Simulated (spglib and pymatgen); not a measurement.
Space group C222₁ (No. 20); a = 8.483 Å, b = 11.100 Å, c = 7.229 Å, α = 90.00°, β = 90.00°, γ = 90.00°

```tsv
atom	site	symmetry	x	y	z
Sm	4a	2..	0.3765	0.0000	0.0000
P	8c	1	0.0110	0.8243	0.0445
P	4a	2..	0.7507	0.0000	0.0000
O	8c	1	0.1524	0.4798	0.1697
O	4b	.2.	0.0000	0.1257	0.7500
O	8c	1	0.4812	0.1936	0.0366
O	8c	1	0.1382	0.1093	0.4550
O	8c	1	0.1568	0.1267	0.0386
```

### Question
Compute the powder pattern for Co Kα radiation (λ = 1.79026 Å).

### Answer
Simulated powder pattern, Co Kα, λ = 1.79026 Å (kinematic, ideal powder, no thermal factors, no anomalous dispersion; the 30 strongest lines at most, above 1 %, up to 2θ = 90°):

```tsv
2θ (°)	I/Imax (%)	hkl
15.26	39	(110)
18.56	79	(020)
20.92	42	(111)
28.33	43	(201)
28.68	100	(002)
30.61	75	(130)
30.81	22	(220)
32.64	15	(112)
34.08	61	(221)
34.38	18	(022)
38.13	15	(310)
40.89	38	(311)
42.44	28	(132)
42.59	9.5	(222)
46.47	15	(113)
46.96	9.5	(330)
47.77	24	(241)
49.27	12	(150)
49.32	16	(331)
50.58	16	(203)
53.72	17	(420)
54.34	27	(223)
57.88	11	(060)
59.30	17	(313)
59.38	10	(004)
62.03	14	(422)
63.66	14	(351)
64.73	16	(243)
65.85	11	(062)
78.56	8.8	(353)+(600)
```

Coordinates from mp-1208698 of the Materials Project (computed, not measured). Analysis: spglib and pymatgen, 0.01 Å.
